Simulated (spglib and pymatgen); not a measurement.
# Zn₃Ni structure problem

```
Zn3Ni
1.0
   -1.80656     1.80656     3.87600
    1.80656    -1.80656     3.87600
    1.80656     1.80656    -3.87600
Zn Ni
3 1
Direct
  0.75000   0.25000   0.50000
  0.25000   0.75000   0.50000
  0.50000   0.50000   0.00000
  0.00000   0.00000   0.00000
```

Q: Compute the reciprocal basis b1, b2, b3 (a_i·b_j = 2π δ_ij).

A: rows in 1/Å:
```
0.0000  1.7390  0.8105
1.7390  0.0000  0.8105
1.7390  1.7390  0.0000
```

Zone volume 4.902 Å⁻³.

Q: How many irreducible k-points remain of a Γ-centred 13×13×13 mesh, with time reversal?

A: 196 of 2197.

Coordinates from mp-971941 of the Materials Project (computed, not measured). (spglib and pymatgen; tolerance 0.01 Å.)
